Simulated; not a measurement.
Short convergence ladders for C (R-3m, 2 atoms in the cell)

```yaml
crystal:
  lattice:
    - [0.00000, 1.79242, 1.79242]
    - [1.79242, 0.00000, 1.79242]
    - [1.79242, 1.79242, 0.00000]
  atoms:
    - { symbol: C, position: [0.00805, 0.00805, 0.00805] }
    - { symbol: C, position: [0.25000, 0.25000, 0.25000] }
```

Base method: PBE (plane waves, PAW).

Base settings: basis.ecutwfc = 420 eV; kpoints.mp_grid.grid = 12 12 12; hamiltonian.xc = pbe; hamiltonian.pseudopotentials = {kind: paw} (the program's default PAW files); scf.occupations.method = fermi_dirac; scf.occupations.width = 0.01 eV.

The count of work is k-points × plane waves × bands × iterations; it is no time. 

**The cutoff for other potential files**

Level: DFT, PBE, plane waves, norm-conserving files (source: dft).

In this ladder: hamiltonian.pseudopotentials = {kind: nc, source: dft}.

The second cell is the first with its lattice scaled by 0.98.

The mesh stays at the base's, so the ladder's end is converged at best in this setting alone.

The first pressure column holds the program's estimate of the finite-basis (Pulay) stress, which hides part of the cutoff error; the other is without it.

```tsv
basis.ecutwfc	free energy less the last step's (meV/atom)	energy of the compressed cell less the first (meV/atom)	pressure (GPa)	pressure without the Pulay estimate (GPa)	largest difference of a force vector from the last step's (eV/Å)	count of work / last
500 eV	934.92	64.82	16.15	-68.28	0.020	0.10
615 eV	298.89	29.62	-0.81	-36.46	0.182	0.15
780 eV	47.76	19.88	-4.07	-12.95	0.023	0.20
950 eV	2.65	20.65	-3.75	-4.74	0.000	0.27
1115 eV	0.38	20.39	-3.87	-3.87	0.000	0.34
1340 eV	0.19	20.39	-3.87	-3.90	0.000	0.45
1675 eV	0.10	20.37	-3.88	-3.89	0.000	0.66
2230 eV	0.00	20.37	-3.88	-3.88	0.000	1.0
```

Coarsest basis.ecutwfc that holds the forces within 0.01 eV/Å of the last step, with all finer ones: 950 eV, at 0.27 of the last step's count of work; the step before is off by 0.023 eV/Å.

Coarsest basis.ecutwfc that holds the pressure without the Pulay estimate within 0.5 GPa of the last step, with all finer ones: 1115 eV, at 0.34 of the last step's count of work; the step before is off by 0.86 GPa.

Coarsest basis.ecutwfc that holds the pressure within 0.05 GPa of the last step, with all finer ones: 1115 eV, at 0.34 of the last step's count of work; the step before is off by 0.13 GPa.

The energy difference between the two cells stays within 1 meV/atom of the last step's from 780 eV on, the total only from 1115 eV on: much of the error is common to both cells and cancels.

At the lowest cutoff the pressure without the Pulay estimate lies 64.4 GPa under the last step's, the usual sign of Pulay stress in an incomplete plane-wave basis.

**The relaxed cell against the cutoff**

On C (Fd-3m, 2 atoms in the cell): atoms on their sites.

In this ladder: relax = cell and atoms.

The mesh stays at the base's, so the ladder's end is converged at best in this setting alone.

```tsv
basis.ecutwfc	relaxed volume (Å³/atom)	relaxation steps
210 eV	6.321	10
250 eV	5.854	8
295 eV	5.694	8
355 eV	5.685	6
420 eV	5.695	6
505 eV	5.695	4
630 eV	5.694	4
840 eV	5.694	4
```

Coarsest basis.ecutwfc that holds the relaxed volume within 0.006 Å³/atom of the last step, with all finer ones: 420 eV; the step before is off by 0.010 Å³/atom.

At the lowest cutoff the cell relaxes to a volume 11 % larger than at the highest. The program relaxes on a stress corrected for the finite basis.

On the base run: the starting cell has typed, rounded lattice constants, without a prior relaxation at this level. Its lattice was rescaled by up to half a per cent. One atom was moved a little off its site on purpose. In the base run, forces exceed 1 eV/Å.

Keys are those of the program.
